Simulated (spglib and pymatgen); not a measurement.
Space group R-3m, hexagonal axes (No. 166); a = b = 4.228 Å, c = 24.753 Å, α = β = 90.00°, γ = 120.00°

```tsv
atom	site	symmetry	x	y	z
Ba	3a	-3m	0.0000	0.0000	0.0000
Cu	6c	3m	0.0000	0.0000	0.4434
Cu	6c	3m	0.0000	0.0000	0.1444
As	6c	3m	0.0000	0.0000	0.2436
```

Question: Describe the stacking of atomic layers parallel to (100) and the surface mesh of an ideal cut.

Answer: Surface mesh 4.228 Å × 24.753 Å, angle 90.0°, area 104.65 Å². The stacking repeats (up to a lateral shift) every 1.220 Å. Layers (atoms within 0.1 Å grouped), per mesh:

```json
[
 {"layer": "1", "height (Å)": "0.00", "atoms": "Cu4 As2 Ba", "gap to next (Å)": "1.22"}
]
```

The structure is the DFT-relaxed one (GGA, GGA+U or r2SCAN) of Materials Project entry mp-16052. By spglib and pymatgen, symprec 0.01 Å.
